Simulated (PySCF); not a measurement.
Precursor series Cd OCH3-Br. Isolated molecules, 0 K electronic values unless said otherwise. One relaxed conformer stands for each flexible species; it need not be the lowest.

All values below come from PySCF with PBE-D3(BJ)/def2-TZVP // r2SCAN-D4/def2-SVP. All candidates: neutral, multiplicity 1. 

| Property | Result |
|---|---|
| HOMO | -5.67 eV |
| HOMO–LUMO gap | 3.29 eV |
| LUMO | -2.38 eV |

Problem. Say which member has these values.
(A) [Cd(OCH3)2]
(B) [Cd(OCH3)(Br)]
(C) [Cd(Br)2]

Solution. A, [Cd(OCH3)2]. The others give [Cd(OCH3)(Br)]: -5.99 eV, 3.20 eV, -2.79 eV; [Cd(Br)2]: -7.15 eV, 3.99 eV, -3.16 eV
